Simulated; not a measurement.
Input and output of a self-consistent single point for SiRu (P2_13, 8 atoms in the cell) (unnamed code).

Method: LDA (PW92), default PAW files made with PBE (plane waves; the unnamed code).

```
SiRu
1.0
    4.69874     0.00000     0.00000
    0.00000     4.69874     0.00000
    0.00000     0.00000     4.69874
Ru Si
4 4
Direct
  0.13652   0.13652   0.13652
  0.63652   0.36348   0.86348
  0.86348   0.63652   0.36348
  0.36348   0.86348   0.63652
  0.84240   0.84240   0.84240
  0.34240   0.65760   0.15760
  0.15760   0.34240   0.65760
  0.65760   0.15760   0.34240
```

Reference input (self-consistent single point, DFT, LDA (PW92), plane waves, default PAW files made with PBE): kpoints.mp_grid.grid = 5 5 5; kpoints.mp_grid.shift = 0.5 0.5 0.5; hamiltonian.xc = lda; hamiltonian.pseudopotentials = {kind: paw} (the program's default PAW files); scf.occupations.method = gaussian; scf.occupations.width = 0.0147 Ry. This run's input differs from it in these lines:

Input for the unnamed code:
```diff
@@ -21,3 +21,3 @@
 scf:
-  occupations: { method: gaussian, width: 0.0147 Ry }
+  occupations: { method: cold, width: 0.022 Ry }
 output:
```

Log, with long lists cut:

```
SCF iter   1: F=—  HF=-25473.179472 eV  |F-HF|=—  |Δ(HF+E_count)|=         —  Δρ=1.08e-2  dr2=5.95e-2  ethr=1.77e-3  ⟨swp⟩=5.5  Hψ=1862  notcnv=0
all-band conjugate gradients solve this SCF's bands
preconditioner: auto → Resta (q_TF=auto, 2.613 Å⁻¹)
SCF iter   2: F=—  HF=-25473.167587 eV  |F-HF|=—  |Δ(HF+E_count)|=   1.19e-2  S|Δr|=    0.00e0  Δρ=5.29e-3  dr2=1.47e-2  ethr=7.44e-5  ⟨swp⟩=1.2  Hψ=662  notcnv=0
SCF iter   3: F=—  HF=-25473.163983 eV  |F-HF|=—  |Δ(HF+E_count)|=   3.60e-3  S|Δr|=    0.00e0  Δρ=7.22e-4  dr2=3.70e-4  ethr=1.84e-5  ⟨swp⟩=2.3  Hψ=829  notcnv=0
SCF iter   4: F=—  HF=-25473.163884 eV  |F-HF|=—  |Δ(HF+E_count)|=   9.94e-5  S|Δr|=    0.00e0  Δρ=1.38e-4  dr2=1.27e-5  ethr=4.62e-7  ⟨swp⟩=2.0  Hψ=879  notcnv=0
SCF iter   5: F=—  HF=-25473.163871 eV  |F-HF|=—  |Δ(HF+E_count)|=   1.25e-5  S|Δr|=    0.00e0  Δρ=2.53e-5  dr2=3.93e-7  ethr=1.59e-8  ⟨swp⟩=2.2  Hψ=845  notcnv=0
SCF iter   6: F=-25473.163871 eV  HF=-25473.163871 eV  |F-HF|=1.09e-8  |Δ(HF+E_count)|=   9.76e-8  S|Δr|=    0.00e0  Δρ=4.48e-6  dr2=1.91e-8  ethr=1.25e-10  ⟨swp⟩=8.8  Hψ=2261  notcnv=0
SCF 1 converged in 6 iterations: F = -25473.163871 eV  dr2 = 1.91e-8
Stability not checked (fill_not_monotonic)
Free energy (F): -25473.163871 eV
Internal energy: -25473.195098 eV  (E = F + TS)
E sigma→0 (E₀):  -25473.174280 eV
Entropy (-TS):   0.031226 eV (3.903 meV/atom)
Fermi energy:    18.084825 eV
--- Forces (eV/Å), atoms counted from 1 ---
  atom   1  Ru    -0.26414816    -0.26414816    -0.26414816
  atom   2  Ru    -0.26414816     0.26414816     0.26414816
  atom   3  Ru     0.26414816    -0.26414816     0.26414816
  atom   4  Ru     0.26414816     0.26414816    -0.26414816
   [... lines left out ...]
  atom   8  Si     0.26323807     0.26323807    -0.26323807
--- Stress (GPa, compression-positive) ---
       -8.052721       0.000000      -0.000000
        0.000000      -8.052721       0.000000
       -0.000000       0.000000      -8.052721
  P = ⅓ Tr σ = -8.0527 GPa (-80.527 kbar)
  The stress holds the Pulay correction. Without it, at fixed plane waves, as pw.x and ABINIT print it: P = -8.0961 GPa
```

The run converged in 6 iterations. Against the reference run the free energy rises by 4.6 meV/atom, the pressure goes from -7.91 to -8.05 GPa and the largest force hardly changes (0.453 to 0.458 eV/Å).

The starting cell was generated: these elements placed on a structure prototype, without a prior relaxation; it need not be a known phase or ordering of this composition. Spin polarisation is off. With a pressure of about -8 GPa the cell is away from its equilibrium volume at this level. The unnamed code's pressure includes its estimate of the finite-basis (Pulay) stress.
